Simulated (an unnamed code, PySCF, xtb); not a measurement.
Bonds broken one at a time in the series SiF3-X. All species are isolated molecules in the gas phase. One relaxed conformer stands for each flexible species; it need not be the lowest. Strings in code marks are SMILES.

Quantity: homolytic bond dissociation enthalpy at 298 K (no spin–orbit term), in kcal/mol. Enthalpy corrections at 298 K come from GFN2-xTB frequencies (xtb).

Level 1: frozen-core MP2/def2-TZVPP // r2SCAN-D4/def2-TZVP (unnamed code)
Level 2: M06-2X/6-31G* // r2SCAN-D4/def2-TZVP (PySCF)
Level 3: PBE/6-31G* // r2SCAN-D4/def2-TZVP (PySCF)
Level 4: HF/def2-TZVPP // r2SCAN-D4/def2-TZVP (unnamed code)

```tsv
species	level 1	level 2	level 3	level 4
Si–Br bond of `F[Si](F)(F)Br`, giving `F[Si](F)F` and `[Br]`	104.5	97.4	100.9	___
F–Si bond of `F[SiH](F)F`, giving `F[SiH]F` and `[F]`	169.1	161.6	___	126.0
C–Si bond of `C[Si](F)(F)F`, giving `F[Si](F)F` and `[CH3]`	102.4	___	101.0	___
F–Si bond of `F[Si](F)(F)Cl`, giving `F[Si](F)Cl` and `[F]`	166.5	158.3	157.4	123.9
Si–Al bond of `F[Si](F)(F)[AlH2]`, giving `F[Si](F)F` and `[AlH2]`	72.2	73.7	73.6	54.2
Si–S bond of `F[Si](F)(F)S`, giving `F[Si](F)F` and `[SH]`	___	95.2	94.3	70.6
O–Si bond of `O[Si](F)(F)F`, giving `F[Si](F)F` and `[OH]`	144.3	138.3	___	___
F–Si bond of `F[Si](F)(F)Br`, giving `F[Si](F)Br` and `[F]`	___	156.6	155.6	122.2
```

Problem. What belongs in the gaps?

Solution. 
- Si–Br bond of `F[Si](F)(F)Br`, giving `F[Si](F)F` and `[Br]`, level 4: 76.3
- F–Si bond of `F[SiH](F)F`, giving `F[SiH]F` and `[F]`, level 3: 160.6
- C–Si bond of `C[Si](F)(F)F`, giving `F[Si](F)F` and `[CH3]`, level 2: 104.2
- C–Si bond of `C[Si](F)(F)F`, giving `F[Si](F)F` and `[CH3]`, level 4: 76.0
- Si–S bond of `F[Si](F)(F)S`, giving `F[Si](F)F` and `[SH]`, level 1: 97.9
- O–Si bond of `O[Si](F)(F)F`, giving `F[Si](F)F` and `[OH]`, level 3: 133.0
- O–Si bond of `O[Si](F)(F)F`, giving `F[Si](F)F` and `[OH]`, level 4: 107.7
- F–Si bond of `F[Si](F)(F)Br`, giving `F[Si](F)Br` and `[F]`, level 1: 165.2
